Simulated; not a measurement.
# HfN in P-6m2

Space group P-6m2 (No. 187); a = b = 3.085 Å, c = 2.892 Å, α = β = 90.00°, γ = 120.00°

| atom | site | symmetry | x | y | z |
|---|---|---|---|---|---|
| Hf | 1a | -6m2 | 0.0000 | 0.0000 | 0.0000 |
| N | 1f | -6m2 | 0.6667 | 0.3333 | 0.5000 |

Q: Do the factor-group analysis of the Γ-point phonons.

A: Point group -6m2, 2 atoms in the primitive cell, 6 modes. Γ = 2E' + 2A2''. Acoustic: E' + A2''. IR active: E' + A2''. Raman active: E'. Silent: none. (Labels as in phonopy's character tables, standard setting.)

The structure was relaxed: r2SCAN, not spin-polarised, no dispersion term. This is a model phase: the elements were set into a structure type, and it need not exist. Worked out with spglib and pymatgen to 0.01 Å.
